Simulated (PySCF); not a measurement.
Gas-phase reaction: 2 SnCl3 + 4 SnHCl → SnH4 + 5 SnCl2

Energies from PySCF (xtb for GFN2), thermal terms from the rigid-rotor harmonic-oscillator model, ideal gas at 1 bar. † marks an energy on the PBE0/def2-TZVP geometry and frequencies; other levels use their own. Open shells (unrestricted): SnCl3 (multiplicity 2); the rest are closed-shell singlets. GFN2 has no spin-polarisation term. Sn: scalar-relativistic def2 core potential, no spin-orbit coupling. SnCl3, SnHCl: computed as isolated molecules; such fragments, hydroxides, amides, oligomers or adducts are transient or little studied in the gas.

M06-2X/def2-TZVP† gives ΔH°(298 K) = -396 kJ.

**Question.** What do r2SCAN/def2-TZVP†, GFN2-xTB, PBE0/def2-QZVP† give?

**Answer.** r2SCAN/def2-TZVP†: -436 kJ; GFN2-xTB: -373 kJ; PBE0/def2-QZVP†: -438 kJ. For scale, ΔH°(298 K) is -396 kJ at this level, -440 kJ at ωB97M-V/def2-TZVP†, and runs from -480 to -367 kJ over the 17 levels computed.
